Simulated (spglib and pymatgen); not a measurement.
This cell was written in a non-standard basis with a shifted origin.

```cif
data_Pm2Sm6
_chemical_formula_sum 'Pm2 Sm6'
_space_group_name_H-M_alt 'P 1'
_space_group_IT_number 1
_cell_length_a 14.08616
_cell_length_b 12.83262
_cell_length_c 7.40892
_cell_angle_alpha 150.000
_cell_angle_beta 142.088
_cell_angle_gamma 24.355
loop_
_space_group_symop_operation_xyz
  'x, y, z'
loop_
_atom_site_label
_atom_site_type_symbol
_atom_site_fract_x
_atom_site_fract_y
_atom_site_fract_z
_atom_site_occupancy
Pm1 Pm 0.10189 0.09889 0.61203 1
Pm2 Pm 0.60189 0.93223 0.61203 1
Sm1 Sm 0.10189 0.59903 0.61203 1
Sm2 Sm 0.60189 0.93250 0.11244 1
Sm3 Sm 0.10189 0.09862 0.11162 1
Sm4 Sm 0.10189 0.59903 0.11244 1
Sm5 Sm 0.60189 0.43209 0.61203 1
Sm6 Sm 0.60189 0.43209 0.11162 1
```

### Question
Find the space group, the conventional cell and the occupied Wyckoff positions.

### Answer
Hexagonal, point group 6/mmm, Pearson symbol hP8; the primitive cell holds 8 atoms. Sites, in one of the equivalent choices of origin:

Space group P6₃/mmc (No. 194); a = b = 7.409 Å, c = 5.809 Å, α = β = 90.00°, γ = 120.00°

```
atom  site  symmetry       x       y       z
----  ----  --------  ------  ------  ------
Pm      2d      -6m2  0.6667  0.3333  0.2500
Sm      6h       mm2  0.1665  0.3331  0.2500
```

Coordinates from mp-1186647 of the Materials Project (computed, not measured). Analysis: spglib and pymatgen, 0.01 Å.
